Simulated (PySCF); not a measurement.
Gas-phase reaction: BBr₃ + 4 H → 3 HBr + BH

Energies from PySCF, thermal terms from the rigid-rotor harmonic-oscillator model, ideal gas at 1 bar. † marks an energy on the PBE0/def2-TZVP geometry and frequencies; other levels use their own. MP2 and CCSD(T) freeze the core. Open shells (unrestricted): H (multiplicity 2); the rest are closed-shell singlets. Br: all electrons, no relativistic terms. MP2 isn't extrapolated to the basis-set limit; its ΔH°(298 K) is -199.7 kJ in def2-SVP and -237.2 kJ in def2-TZVPP. CCSD(T) isn't extrapolated to the basis-set limit; its ΔH°(298 K) is -302.7 kJ in def2-SVP and -338.5 kJ in def2-TZVPP. The harmonic model lacks anharmonicity and excited electronic states, which grow with temperature; levels with a mode under 35 cm⁻¹ are left out.

ΔH° and ΔS° at 298 K: CCSD(T)/def2-TZVPP† -338 kJ, -16 J/K; HF/def2-TZVP† -196 kJ, -16 J/K; MP2/def2-SVP† -200 kJ, -16 J/K; PBE/def2-SVP -223 kJ, -16 J/K; PBE0/def2-QZVP† -269 kJ, -16 J/K.

Question: With the heat capacities included, give log10 K (1 bar) at 500, 1200, 1400, 2000, 2500 K from CCSD(T)/def2-TZVPP†, HF/def2-TZVP†, MP2/def2-SVP†, PBE/def2-SVP, PBE0/def2-QZVP†.

Answer: 
```
T (K)  CCSD(T)/def2-TZVPP†  HF/def2-TZVP†  MP2/def2-SVP†  PBE/def2-SVP  PBE0/def2-QZVP†
-----  -------------------  -------------  -------------  ------------  ---------------
500                   34.3           19.4           19.8          22.3             27.0
1200                  12.6            6.4            6.6           7.6              9.6
1400                  10.3            5.0            5.1           6.0              7.7
2000                   6.0            2.2            2.3           2.9              4.1
2500                   3.9            0.9            1.0           1.5              2.4
```
